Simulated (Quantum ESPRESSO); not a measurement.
Ba2SrI6, space group P-62m (No. 189):

```
Ba2SrI6
1.0
    9.22808     0.00000     0.00000
   -4.61404     7.99175     0.00000
    0.00000     0.00000     5.03726
Ba Sr I
2 1 6
Cartesian
  0.00000   5.32784   2.51863
  4.61404   2.66392   2.51863
  0.00000   0.00000   0.00000
 -2.74891   4.76125   0.00000
  5.49781   0.00000   0.00000
  1.86513   3.23051   0.00000
 -1.15767   2.00513   2.51863
  2.31532   0.00000   2.51863
  3.45637   5.98662   2.51863
```
The cell comes from the Materials Project (a computed structure). It is Ba2SrI6 in P-62m; whether this form has been observed was not checked. Stability against distortions was not tested.

```
site  Wyckoff letter  site symmetry
----  --------------  -------------
Ba                 d             -6
Sr                 a           -62m
I1                 f            m2m
I2                 g            m2m
```

Cores are frozen. Ba, Sr, I had no test against all-electron runs. Spin–orbit coupling is left out, a limit on Ba, I. Where η passes 0.9 the sign of Vzz means little.

Question: Where does symmetry force the field gradient to vanish or to be axial, and what does the PAW reconstruction of the field gradient on a scalar-relativistic PBE ground state (a modified build of Quantum ESPRESSO, JTH datasets) give?

Answer: 
```
site                                by symmetry  Vzz (a.u.)   η_Q
----  -----------------------------------------  ----------  ----
Ba    axial, η = 0 (an axis of order 3 or more)       0.580  0.00
Sr    axial, η = 0 (an axis of order 3 or more)      -0.258  0.00
I1                                    η is free       1.052  0.95
I2                                    η is free       0.477  0.51
```
